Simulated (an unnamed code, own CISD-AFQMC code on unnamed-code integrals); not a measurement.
CH2GeO, SMILES `O=[CH][GeH]` (lower singlet; O–C–Ge–H torsion 92°) (charge 0, multiplicity 1). This singlet lies 0.93 eV below the relaxed triplet at the level frozen-core CCSD(T)/cc-pVTZ // PBE0-D3(BJ)/def2-TZVP (unnamed code).

Z-matrix (Å, degrees):
```
C
O 1 1.2230
H 1 1.1063 2 120.47
Ge 1 1.9790 3 150.77 2 -177.91
H 4 1.5969 1 88.43 3 -89.87
```
Charge 0, spin multiplicity 1.

Frozen-core energies in cc-pVDZ from the unnamed code at a geometry from PBE0-D3(BJ)/def2-TZVP; the HF reference has <S^2> = 0.00 and the T1 diagnostic is 0.021.

```tsv
level	energy (Ha)	difference from CCSDT(Q) (mHa)
HF	-2189.16374	456.98
MP2	-2189.57434	46.38
CCSD	-2189.60108	19.64
CCSD(T)	-2189.61799	2.73
CCSDT	-2189.61901	1.72
phaseless AFQMC, CISD trial (own CISD-AFQMC code on the unnamed code integrals; ±0.39 mHa)	-2189.61986	0.87
CCSDT(Q)	-2189.62072	0.00
```
